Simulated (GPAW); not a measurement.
Band structure of CaH2 (P1, 6 atoms in the cell).

```
CELL_PARAMETERS angstrom
      1.88982    -3.32855     0.00000
      1.88982     3.32855     0.00000
      0.00000     0.00000     5.34597
ATOMIC_POSITIONS crystal
  Ca 0.15217 0.82757 0.75064
  Ca 0.84069 0.17797 0.25862
  H  0.82382 0.16392 0.75223
  H  0.18655 0.82519 0.25397
  H  0.50249 0.50060 0.49170
  H  0.49429 0.50475 0.99283
```

Method: LDA (Perdew-Wang 92), GPAW PAW datasets LDA (gpaw-data 1.0.1) (plane waves; GPAW).

Settings: mode = pw; ecut = 850 eV; xc = LDA; kpts = 5 5 3; mesh shift (steps) = 0 0 0; occupations.name = fermi-dirac; occupations.width = 0 eV; nbands = -8; convergence.density = 1e-05 e/electron; convergence.energy = 1e-05 eV/electron; convergence.bands = -6; symmetry.symmorphic = false; symmetry.tolerance = 0.0005; maxiter = 100.

The starting cell comes from a database of computed structures (which also holds hypothetical and non-ambient phases and stackings), without a prior relaxation at this level. Its atoms were displaced at random from the sites of space group no. 63.

**Question.** Predict the gap along the standard path and the places of the band edges.

**Answer.** The gap along the path is 0.31 eV, from Γ to A; the smallest direct gap on it is 2.00 eV.

Levels in eV from the top of the valence band on the SCF mesh, bands 9 to 16:
```
point      9     10     11     12    13    14    15    16
-----  -----  -----  -----  -----  ----  ----  ----  ----
Γ      -7.61  -4.51  -2.77   0.00  2.00  2.20  2.78  2.95
X      -4.36  -4.13  -4.08  -2.92  1.61  1.76  2.83  3.90
S      -4.70  -4.56  -3.64  -2.89  1.80  1.99  2.40  4.50
R      -4.04  -3.98  -3.88  -3.76  1.26  1.36  2.82  2.92
A      -3.81  -3.78  -3.72  -3.63  0.31  0.31  3.42  3.56
Z      -6.39  -6.34  -1.00  -0.92  1.95  1.97  2.08  2.10
Y      -4.75  -4.63  -3.73  -2.93  1.82  2.07  2.39  4.54
X1     -4.36  -4.13  -4.08  -2.92  1.61  1.76  2.83  3.90
A1     -3.81  -3.78  -3.72  -3.63  0.31  0.31  3.42  3.56
T      -4.07  -4.04  -3.97  -3.81  1.29  1.40  2.93  3.02
```
